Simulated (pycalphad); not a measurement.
All values are pycalphad results on the COST 507 light-alloy database (1999) (1 atm), not direct measurements. These are 1990s assessments: newer ones move some temperatures and phases. Phase fractions are per mole of atoms.

Q: Compare equilibrium and Scheil-Gulliver solidification of Al-1.478Zn-23.01Sn (wt.%).

A: Both start at the liquidus, 898 K. In full equilibrium the last liquid goes at 497 K (range 401 K), and at 475 K the alloy holds FCC_A1 + BCT_A5. With no diffusion in the solid (Scheil-Gulliver, steps of 2 K) the liquid lasts to an invariant point at 471 K (range 427 K), where the last 0.02 of it freezes; the solid then holds FCC_A1 0.93, BCT_A5 0.06, HCP_ZN under 0.01.

| last step ahead of the change, T (K) | liquid left there | liquid composition there (wt.%) | solids forming below it |
|---|---|---|---|
| 898 | 1.00 | 1.5 Zn, 23.0 Sn | FCC_A1 |
| 490 | 0.07 | 2.9 Zn, 96.7 Sn | BCT_A5 + FCC_A1 |
| 471 | 0.02 | 7.9 Zn, 91.8 Sn | BCT_A5 + FCC_A1 + HCP_ZN |
Solids once formed stay as they are in this model, so peritectic reactions do not proceed; the changes are located to one step.

FCC_A1 is fcc; HCP_ZN is hcp (Zn); BCT_A5 is bct (Sn).
